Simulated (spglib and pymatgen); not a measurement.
**Sm$_{2}$Ga$_{12}$Pd in P4/nbm**

Space group P4/nbm, origin choice 1 (No. 125); a = b = 6.069 Å, c = 15.703 Å, α = β = γ = 90.00°

| atom | site | symmetry | x | y | z |
|---|---|---|---|---|---|
| Sm | 4h | 2.mm | 0.0000 | 0.5000 | 0.2505 |
| Ga | 4g | 4.. | 0.0000 | 0.0000 | 0.1877 |
| Ga | 4g | 4.. | 0.0000 | 0.0000 | 0.3431 |
| Ga | 8m | ..m | 0.2508 | 0.2492 | 0.0894 |
| Ga | 8m | ..m | 0.1718 | 0.3282 | 0.4292 |
| Pd | 2c | -42m | 0.0000 | 0.5000 | 0.0000 |

List all atoms of the conventional cell.

30 atoms, in fractional coordinates:

```csv
atom,x,y,z
Sm,0.0000,0.5000,0.2505
Sm,0.0000,0.5000,0.7495
Sm,0.5000,0.0000,0.2505
Sm,0.5000,0.0000,0.7495
Ga,0.0000,0.0000,0.1877
Ga,0.0000,0.0000,0.8123
Ga,0.5000,0.5000,0.1877
Ga,0.5000,0.5000,0.8123
Ga,0.0000,0.0000,0.3431
Ga,0.0000,0.0000,0.6569
Ga,0.5000,0.5000,0.3431
Ga,0.5000,0.5000,0.6569
Ga,0.2492,0.2508,0.9106
Ga,0.2492,0.7492,0.0894
Ga,0.2508,0.2492,0.0894
Ga,0.2508,0.7508,0.9106
Ga,0.7492,0.2492,0.9106
Ga,0.7492,0.7508,0.0894
Ga,0.7508,0.2508,0.0894
Ga,0.7508,0.7492,0.9106
Ga,0.1718,0.3282,0.4292
Ga,0.1718,0.6718,0.5708
Ga,0.3282,0.1718,0.5708
Ga,0.3282,0.8282,0.4292
Ga,0.6718,0.1718,0.4292
Ga,0.6718,0.8282,0.5708
Ga,0.8282,0.3282,0.5708
Ga,0.8282,0.6718,0.4292
Pd,0.0000,0.5000,0.0000
Pd,0.5000,0.0000,0.0000
```

Coordinates from mp-1193493 of the Materials Project (computed, not measured). By spglib and pymatgen, symprec 0.01 Å.
